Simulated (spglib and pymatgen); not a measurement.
Film: Ba2Ho(CuO2)4, Cmmm (No. 65), a = 3.8944 Å, b = 27.4733 Å, c = 3.8795 Å, α = β = γ = 90.00°.

Substrate: SrTiO3, Pm-3m (No. 221), a = b = c = 3.9127 Å, α = β = γ = 90.00°; face (001).

How well do low-index faces of Ba2Ho(CuO2)4 match SrTiO3 (001)? Give a small common cell within about 3 % in length and 1 % in angle.

One answer among several that fit: lattice matching after Zur and McGill, cells up to 250 Å², about 3 % in length and 1 % in angle, strain as put on the film; geometry alone, chemistry at the interface ignored.

```csv
film face,film meshes,substrate meshes,area (Å²),side 1 (Å),side 2 (Å),angle (°),strain 1 (%),strain 2 (%)
(100),1,7,107.2,3.91,27.39,90.0,+0.9,-0.3
(010),1,1,15.3,3.91,3.91,90.0,+0.9,+0.5
(001),2,7,107.2,3.91,27.39,90.0,+0.5,-0.3
(110),2,7,107.2,3.91,27.39,90.0,+0.9,-1.3
```

SrTiO3: Coordinates from mp-5229 of the Materials Project (computed, not measured).

Structure: Materials Project mp-6205, relaxed with DFT. By spglib and pymatgen, symprec 0.01 Å.
